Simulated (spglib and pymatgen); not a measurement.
# SrCa3Si4: one structure

```
CELL_PARAMETERS angstrom
      3.94184     0.00000     0.00000
      0.00000     4.61569     0.00000
      0.00000     0.00000    10.90440
ATOMIC_POSITIONS crystal
  Sr 0.00000 0.50000 0.14100
  Ca 0.00000 0.00000 0.63940
  Ca 0.50000 0.00000 0.36850
  Ca 0.50000 0.50000 0.85860
  Si 0.00000 0.50000 0.43760
  Si 0.00000 0.00000 0.92510
  Si 0.50000 0.00000 0.05830
  Si 0.50000 0.50000 0.57150
```

### Question
Give the reciprocal lattice vectors (with 2π) and the volume of the Brillouin zone.

### Answer
rows in 1/Å:
```
1.5940  0.0000  0.0000
0.0000  1.3613  0.0000
0.0000  0.0000  0.5762
```

Zone volume 1.250 Å⁻³.

### Question
Reduce the Γ-centred 11×10×4 Monkhorst–Pack mesh by symmetry and time reversal: how many points are left?

### Answer
108 of 440.

The structure is the DFT-relaxed one (GGA, GGA+U or r2SCAN) of Materials Project entry mp-1218362. Analysis: spglib and pymatgen, 0.01 Å.
